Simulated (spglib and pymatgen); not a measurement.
**Pr(ErS₂)₃: a form to analyse**

Space group P2₁/m (No. 11); a = 11.0086 Å, b = 3.9617 Å, c = 11.2706 Å, α = 90.00°, β = 108.87°, γ = 90.00°

```tsv
atom	site	symmetry	x	y	z
Pr	2e	m	0.5498	0.7500	0.1956
Er	2e	m	0.1792	0.7500	0.0018
Er	2e	m	0.0577	0.2500	0.6670
Er	2e	m	0.3383	0.2500	0.4124
S	2e	m	0.0225	0.2500	0.8885
S	2e	m	0.3014	0.7500	0.2514
S	2e	m	0.1058	0.2500	0.4418
S	2e	m	0.5816	0.2500	0.4076
S	2e	m	0.7675	0.2500	0.2288
S	2e	m	0.3801	0.2500	0.0366
```

Task: Which reflections appear in the electron diffraction pattern down [111]?

Result: one of each Friedel pair, out to 0.66 1/Å (kinematic intensities, thin crystal, no double diffraction; above 0.5 % of the strongest):

```tsv
hkl	g (1/Å)	d (Å)	I (%)
0 1 -1	0.269	3.714	15
1 1 -2	0.311	3.220	12
3 0 -3	0.331	3.020	3.8
3 -1 -2	0.383	2.609	4.3
4 0 -4	0.442	2.265	55
3 1 -4	0.466	2.144	28
4 -1 -3	0.469	2.130	100
2 -2 0	0.540	1.851	1.0
5 0 -5	0.552	1.812	2.8
4 1 -5	0.561	1.783	4.6
1 2 -3	0.571	1.752	27
3 -2 -1	0.574	1.743	35
2 2 -4	0.621	1.610	29
4 -2 -2	0.625	1.599	9.8
5 1 -6	0.660	1.515	15
6 0 -6	0.662	1.510	4.6
```

Structure: Materials Project mp-1105696, relaxed with DFT. Worked out with spglib and pymatgen to 0.01 Å.
